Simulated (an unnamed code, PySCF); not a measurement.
Bond stretch in NH, triplet.

- UHF/cc-pVTZ (PySCF)
- UKS-BHandHLYP = unrestricted BHandHLYP/cc-pVTZ (PySCF 2.14.0)
- UKS-B3LYP = PySCF with unrestricted B3LYP/cc-pVTZ
- UCCSD = CCSD on UHF/cc-pVTZ, frozen core (unnamed code)
- UCCSD(T) = CCSD(T) on UHF/cc-pVTZ, frozen core in the unnamed code
- CASSCF(6,5)/cc-pVTZ (unnamed code)
- MRCISD+Q = FIC MRCISD+Q on CASSCF(6,5)/cc-pVTZ, frozen core (unnamed code)
- NEVPT2 = SC NEVPT2 on CASSCF(6,5)/cc-pVTZ, frozen core in the unnamed code
- NEVPT4(SD) = FIC NEVPT4(SD) on CASSCF(6,5)/cc-pVTZ, frozen core in the unnamed code
- UCCSDT = unnamed code with CCSDT on UHF/cc-pVTZ, frozen core
- UCCSDT(Q) = CCSDT(Q) on UHF/cc-pVTZ, frozen core run with the unnamed code

Minimum and curvature come from a quartic fit to the scan points round the minimum, the wavenumber from the most abundant isotopes. The energy at the longest distance isn't given for restricted levels, nor where a curve turns over.

```json
[
 {"method": "UHF", "R at the minimum / Å": "1.021", "force constant / mdyn Å⁻¹": "6.85", "E(4.17 Å) − E(min) / kcal/mol": "50.8", "harmonic wavenumber / cm⁻¹": "3520"},
 {"method": "UKS-BHandHLYP", "R at the minimum / Å": "1.028", "force constant / mdyn Å⁻¹": "6.45", "E(4.17 Å) − E(min) / kcal/mol": "82.9", "harmonic wavenumber / cm⁻¹": "3410"},
 {"method": "UKS-B3LYP", "R at the minimum / Å": "1.041", "force constant / mdyn Å⁻¹": "5.89", "E(4.17 Å) − E(min) / kcal/mol": "87.1", "harmonic wavenumber / cm⁻¹": "3260"},
 {"method": "UCCSD", "R at the minimum / Å": "1.037", "force constant / mdyn Å⁻¹": "6.05", "E(4.17 Å) − E(min) / kcal/mol": "78.2", "harmonic wavenumber / cm⁻¹": "3300"},
 {"method": "UCCSD(T)", "R at the minimum / Å": "1.039", "force constant / mdyn Å⁻¹": "5.94", "E(4.17 Å) − E(min) / kcal/mol": "79.1", "harmonic wavenumber / cm⁻¹": "3280"},
 {"method": "CASSCF(6,5)", "R at the minimum / Å": "1.047", "force constant / mdyn Å⁻¹": "5.50", "E(4.17 Å) − E(min) / kcal/mol": "64.3", "harmonic wavenumber / cm⁻¹": "3150"},
 {"method": "MRCISD+Q", "R at the minimum / Å": "1.039", "force constant / mdyn Å⁻¹": "5.94", "E(4.17 Å) − E(min) / kcal/mol": "78.7", "harmonic wavenumber / cm⁻¹": "3280"},
 {"method": "NEVPT2", "R at the minimum / Å": "1.043", "force constant / mdyn Å⁻¹": "5.85", "E(4.17 Å) − E(min) / kcal/mol": "77.0", "harmonic wavenumber / cm⁻¹": "3250"},
 {"method": "NEVPT4(SD)", "R at the minimum / Å": "1.040", "force constant / mdyn Å⁻¹": "5.92", "E(4.17 Å) − E(min) / kcal/mol": "78.5", "harmonic wavenumber / cm⁻¹": "3270"},
 {"method": "UCCSDT", "R at the minimum / Å": "1.039", "force constant / mdyn Å⁻¹": "5.92", "E(4.17 Å) − E(min) / kcal/mol": "79.2", "harmonic wavenumber / cm⁻¹": "3270"},
 {"method": "UCCSDT(Q)", "R at the minimum / Å": "1.040", "force constant / mdyn Å⁻¹": "5.92", "E(4.17 Å) − E(min) / kcal/mol": "79.3", "harmonic wavenumber / cm⁻¹": "3270"}
]
```

The unrestricted determinant behind UHF, UCCSD, UCCSD(T), UCCSDT, UCCSDT(Q) is spin-contaminated at 1.41 to 4.17 Å (<S²> up to 3.0, against 2.00 for a pure triplet). The unrestricted determinant behind UKS-BHandHLYP is spin-contaminated at 1.56 to 4.17 Å (<S²> up to 3.0, against 2.00 for a pure triplet). The unrestricted determinant behind UKS-B3LYP is spin-contaminated at 1.74 to 4.17 Å (<S²> up to 3.0, against 2.00 for a pure triplet).
